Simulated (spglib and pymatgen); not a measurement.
# In5Cl9 structure problem

An unreduced description of a crystal follows.

```yaml
crystal:
  lattice:
    - [7.60601, -9.64785, 1.56758]
    - [2.63319, 3.41486, 8.24072]
    - [1.08479, -5.28269, 11.14927]
  atoms:
    - { symbol: Cl, position: [0.09217, 0.54659, 0.70341] }
    - { symbol: Cl, position: [0.76777, 0.52944, 0.39196] }
    - { symbol: Cl, position: [0.45632, 0.56374, 0.01486] }
    - { symbol: Cl, position: [0.95632, 0.06374, 0.85381] }
    - { symbol: Cl, position: [0.10287, 0.56374, 0.20726] }
    - { symbol: Cl, position: [0.43532, 0.04659, 0.86026] }
    - { symbol: Cl, position: [0.77847, 0.54659, 0.86026] }
    - { symbol: Cl, position: [0.60672, 0.52944, 0.19956] }
    - { symbol: Cl, position: [0.10672, 0.02944, 0.55301] }
    - { symbol: Cl, position: [0.93532, 0.54659, 0.54656] }
    - { symbol: Cl, position: [0.26392, 0.56374, 0.85381] }
    - { symbol: Cl, position: [0.59217, 0.04659, 0.54656] }
    - { symbol: Cl, position: [0.91432, 0.02944, 0.39196] }
    - { symbol: Cl, position: [0.41432, 0.52944, 0.55301] }
    - { symbol: Cl, position: [0.60287, 0.06374, 0.01486] }
    - { symbol: Cl, position: [0.26777, 0.02944, 0.19956] }
    - { symbol: Cl, position: [0.76392, 0.06374, 0.20726] }
    - { symbol: Cl, position: [0.27847, 0.04659, 0.70341] }
    - { symbol: In, position: [0.33364, 0.74155, 0.90677] }
    - { symbol: In, position: [0.43532, 0.04659, 0.38692] }
    - { symbol: In, position: [0.53700, 0.35163, 0.50005] }
    - { symbol: In, position: [0.25181, 0.54659, 0.38692] }
    - { symbol: In, position: [0.75181, 0.04659, 0.70341] }
    - { symbol: In, position: [0.93532, 0.54659, 0.01990] }
    - { symbol: In, position: [0.03700, 0.85163, 0.50005] }
    - { symbol: In, position: [0.61883, 0.54659, 0.70341] }
    - { symbol: In, position: [0.11883, 0.04659, 0.01990] }
    - { symbol: In, position: [0.83364, 0.24155, 0.90677] }
```

Task: Find the space group, the conventional cell and the occupied Wyckoff positions.

Result: Trigonal, point group -3m, Pearson symbol hR28; the primitive cell holds 28 atoms. Sites, in one of the equivalent choices of origin:

Space group R-3c, hexagonal axes (No. 167); a = 12.385 Å, b = 12.385 Å, c = 17.843 Å, α = 90.00°, β = 90.00°, γ = 120.00°

```
atom  site  symmetry       x       y       z
----  ----  --------  ------  ------  ------
In     12c        3.  0.0000  0.0000  0.1483
In     18e        .2  0.3165  0.3165  0.2500
Cl     36f         1  0.1820  0.1715  0.0891
Cl     18e        .2  0.1568  0.1568  0.7500
```

Coordinates from mp-28112 of the Materials Project (computed, not measured). Analysis: spglib and pymatgen, 0.01 Å.
